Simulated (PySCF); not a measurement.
Gas-phase reaction: 2 PH₃ = 2 P + 3 H₂

Method: PySCF energies plus ideal-gas RRHO corrections (1 bar). The comparison is the NASA 1993 polynomial table, which mixes measured and estimated data. † marks an energy on the PBE0/def2-TZVP geometry and frequencies. CCSD(T) freezes the core. Open shells (unrestricted): P (multiplicity 4); the rest are closed-shell singlets. CCSD(T) isn't extrapolated to the basis-set limit; its ΔH°(298 K) is 530.1 kJ in def2-SVP and 580.8 kJ in def2-TZVPP. The harmonic model lacks anharmonicity and excited electronic states, which grow with temperature; levels with a mode under 35 cm⁻¹ are left out.

ΔH° and ΔS° at 298 K: table 622 kJ, 298 J/K; CCSD(T)/def2-SVP† 530 kJ, 297 J/K; HF/def2-TZVP† 362 kJ, 297 J/K; PBE0/def2-QZVP† 648 kJ, 297 J/K; LDA/def2-TZVP† 808 kJ, 297 J/K.

Question: With the heat capacities included, give log10 K at 600, 1200, 1400, 1600, 2000 K for each.

Answer: 
```
T (K)  table  CCSD(T)/def2-SVP†  HF/def2-TZVP†  PBE0/def2-QZVP†  LDA/def2-TZVP†
-----  -----  -----------------  -------------  ---------------  --------------
600    -38.1              -30.1          -15.5            -40.4           -54.4
1200   -10.3               -6.4            1.0            -11.5           -18.5
1400    -6.4               -2.9            3.3             -7.3           -13.3
1600    -3.4               -0.4            5.1             -4.2            -9.5
2000     0.8                3.2            7.5              0.1            -4.1
```
Ten kJ in ΔG° is worth 0.87 decades in K at 600 K and 0.26 at 2000 K. Holding ΔH° and ΔS° at their 298 K values would give -0.7 (table), 1.7 (CCSD(T)/def2-SVP†), 6.1 (HF/def2-TZVP†) at 2000 K.
